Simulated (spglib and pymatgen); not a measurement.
Sm$_{2}$CdGe$_{2}$: tetragonal, a = 7.4208 Å, b = 7.4208 Å, c = 4.2744 Å, α = 90.00°, β = 90.00°, γ = 90.00°.

Compute d for (-1 0 1) and (3 -1 3) and their interplanar angle.

d(-1 0 1) = 3.704 Å, d(3 -1 3) = 1.218 Å, angle between normals 60.3°; both lie in the zone [161].

Give the spacings of the planes (3 -1 2) and (-2 2 1) and the angle between them.

d(3 -1 2) = 1.580 Å, d(-2 2 1) = 2.236 Å, angle between normals 97.3°; both lie in the zone [-5 -7 4].

Give the spacings of the planes (203) and (331) and the angle between them.

d(203) = 1.330 Å, d(331) = 1.619 Å, angle between normals 54.0°; both lie in the zone [-9 7 6].

Structure: Materials Project mp-1095083, relaxed with DFT. Analysis: spglib and pymatgen, 0.01 Å.
